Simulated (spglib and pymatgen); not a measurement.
Na2Te4MoO12: monoclinic, a = 17.5316 Å, b = 5.9499 Å, c = 11.4720 Å, α = 90.00°, β = 105.22°, γ = 90.00°.

### Question
Compute d for (-2 3 -1) and (-2 3 0) and their interplanar angle.

### Answer
d(-2 3 -1) = 1.883 Å, d(-2 3 0) = 1.931 Å, angle between normals 9.8°; both lie in the zone [320].

### Question
Compute d for (-1 3 0) and (0 -1 2) and their interplanar angle.

### Answer
d(-1 3 0) = 1.970 Å, d(0 -1 2) = 4.052 Å, angle between normals 134.3°; both lie in the zone [621].

### Question
Compute d for (332) and (2 -2 3) and their interplanar angle.

### Answer
d(332) = 1.727 Å, d(2 -2 3) = 2.145 Å, angle between normals 107.5°; both lie in the zone [13 -5 -12].

The structure is the DFT-relaxed one (GGA, GGA+U or r2SCAN) of Materials Project entry mp-541918. By spglib and pymatgen, symprec 0.01 Å.
